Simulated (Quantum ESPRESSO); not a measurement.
How far to go with shifted k-point meshes: Si (R-3m, 2 atoms in the cell)

```xyz
2
Lattice="0.0000 2.7074 2.7074 2.7074 0.0000 2.7074 2.7074 2.7074 0.0000" Properties=species:S:1:pos:R:3 pbc="T T T"
Si     0.0289     0.0289     0.0289
Si     1.3537     1.3537     1.3537
```

Computed with PBEsol, PseudoDojo standard norm-conserving (PBESOL) pseudopotentials (plane waves; Quantum ESPRESSO).

Base settings: ecutwfc = 40 Ry; occupations = smearing; smearing = fd; degauss = 0.000734986 Ry; potentials = {Si: Si.upf}; K_POINTS = automatic 8 8 8 0 0 0; conv_thr = 1e-11 Ry; mixing_beta = 0.5.

Shifted meshes do not hold Γ, so a gap read on them misses any band edge there.

Only quantities that move along the ladder and can be compared are tabulated.

The count of work is k-points × plane waves × bands × iterations; it is no time. Core times come from one kind of shared machine, to one figure; runs under 30 s give none.

The starting cell has typed, rounded lattice constants, without a prior relaxation at this level. Its lattice was rescaled by up to half a per cent. One atom was moved a little off its site on purpose.

```tsv
K_POINTS	free energy less the last step's (meV/atom)	pressure (GPa)	largest difference of a force vector from the last step's (eV/Å)	gap on the mesh (eV)	count of work / last	core time / last (rough)
automatic 2 2 2 1 1 1	86.34	1.38	0.012	1.959	0.0011	–
automatic 3 3 3 1 1 1	9.84	1.00	0.001	1.194	0.0037	–
automatic 4 4 4 1 1 1	1.47	0.96	0.000	0.860	0.0077	–
automatic 5 5 5 1 1 1	0.26	0.96	0.000	0.688	0.013	–
automatic 6 6 6 1 1 1	0.05	0.96	0.000	0.588	0.021	–
automatic 7 7 7 1 1 1	0.01	0.96	0.000	0.526	0.033	–
automatic 8 8 8 1 1 1	0.00	0.96	0.000	0.485	0.047	–
automatic 9 9 9 1 1 1	0.00	0.96	0.000	0.457	0.067	0.09
automatic 10 10 10 1 1 1	0.00	0.96	0.000	0.437	0.088	0.09
automatic 11 11 11 1 1 1	0.00	0.96	0.000	0.413	0.12	0.1
automatic 12 12 12 1 1 1	0.00	0.96	0.000	0.395	0.15	0.1
automatic 14 14 14 1 1 1	0.00	0.96	0.000	0.372	0.23	0.2
automatic 15 15 15 1 1 1	0.00	0.96	0.000	0.365	0.29	0.2
automatic 17 17 17 1 1 1	0.00	0.96	0.000	0.347	0.41	0.3
automatic 18 18 18 1 1 1	0.00	0.96	0.000	0.341	0.49	0.5
automatic 20 20 20 1 1 1	0.00	0.96	0.000	0.333	0.66	0.5
automatic 23 23 23 1 1 1	0.00	0.96	0.000	0.322	1.0	1
```

Coarsest K_POINTS that holds the free energy within 1 meV/atom of the last step, with all finer ones: automatic 5 5 5 1 1 1, at 0.013 of the last step's count of work; the step before is off by 1.5 meV/atom.

Coarsest K_POINTS that holds the forces within 0.005 eV/Å of the last step, with all finer ones: automatic 3 3 3 1 1 1, at 0.0037 of the last step's count of work; the step before is off by 0.012 eV/Å.
